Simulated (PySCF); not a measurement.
Gas-phase reaction: I2 + H2 ⇌ 2 HI

Computed with PySCF (xtb for GFN2) and rigid-rotor harmonic-oscillator thermochemistry at 1 bar. The comparison is the NASA 1993 polynomial table, which mixes measured and estimated data. After a fit of one offset per element over all species, the range-separated, M06-2X, PBE0/def2-QZVP and CCSD(T)/def2-TZVPP enthalpies, where run, lie to one side of the table for I2 (+16 kJ/mol): a fault of the table's entry, another state or a shared error of the levels is possible; this was not checked at source. † marks an energy on the PBE0/def2-TZVP geometry and frequencies; other levels use their own. CCSD(T) freezes the core. All species are closed-shell singlets. B3LYP is the form with VWN-RPA correlation. I: scalar-relativistic def2 core potential, no spin-orbit coupling. CCSD(T) isn't extrapolated to the basis-set limit; its ΔH°(298 K) is -45.4 kJ in def2-SVP and -34.1 kJ in def2-TZVPP. The harmonic model lacks anharmonicity and excited electronic states, which grow with temperature; levels with a mode under 35 cm⁻¹ are left out.

log10 K (1 bar standard state):

| T (K) | table | B3LYP/def2-TZVP† | CCSD(T)/def2-TZVPP† | GFN2-xTB |
|---|---|---|---|---|
| 600 | 1.9 | 2.5 | 4.1 | 4.2 |
| 1000 | 1.5 | 1.8 | 2.8 | 2.8 |
| 1400 | 1.3 | 1.5 | 2.2 | 2.2 |
| 1600 | 1.2 | 1.4 | 2.0 | 2.0 |
| 2000 | 1.1 | 1.3 | 1.8 | 1.8 |
Ten kJ in ΔG° is worth 0.87 decades in K at 600 K and 0.26 at 2000 K.
